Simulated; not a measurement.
We look at the strain energy of BeSe, cell A over cell B. The value is E(A) − E(B), in meV per atom.

A: BeSe (wurtzite, P6₃mc), 4 atoms in the cell, strained: lattice held at the given values; this is a structure built by hand that this text hasn't matched to a measured one, k-point mesh 9×9×5 on the run's own vectors.
```xyz
4
Lattice="3.7640 0.0000 0.0000 -1.8820 3.2597 0.0000 0.0000 0.0000 5.8089" Properties=species:S:1:pos:R:3 pbc="T T T"
Be     1.8820     1.0866     0.0186
Be     0.0000     2.1731     2.9230
Se     1.8820     1.0866     3.6131
Se     0.0000     2.1731     0.7087
```

B: BeSe (wurtzite, P6₃mc), 4 atoms in the cell, strained: lattice held at the given values; this is a structure built by hand that this text hasn't matched to a measured one, k-point mesh 9×9×5 on the run's own vectors.
```
BeSe
1.0
    3.61920     0.00000     0.00000
   -1.80960     3.13432     0.00000
    0.00000     0.00000     5.92742
Be Se
2 2
Direct
  0.66667   0.33333   0.99992
  0.33333   0.66667   0.49992
  0.66667   0.33333   0.62528
  0.33333   0.66667   0.12528
```

Computed with an electronic-structure code (plane waves, PAW), the program's default PAW set, cutoff 420 eV. The structures are at rest with PBE, within the held lattices; other levels are single points on them. HSE06 runs on coarser k-point meshes, mended by the PBE difference between the two meshes. Neutral cells; Fermi-Dirac smearing of at most 0.05 eV in the solids, energies taken to zero width. The lattices are those relaxed with PBE or held as stated, so at other levels the solids can be strained, which adds to the spread. A dispersion term (D3(BJ), or D4 for r2SCAN) was computed beside these levels and is taken off wherever the name lacks it. Nuclei at rest; no vibrational terms.

Task: Predict the value from PBE.

Result: 19 meV/atom for A less B, so BeSe (wurtzite, P6₃mc) (B) lies lower.

Task: List the value at the remaining levels and say how far they part.

Result: 
| Functional | value (meV/atom) | less PBE |
|---|---|---|
| HSE06 | 29 | 10 |

The levels span 10 meV/atom, from PBE (19) to HSE06 (29).

The program is a code for electronic structure.
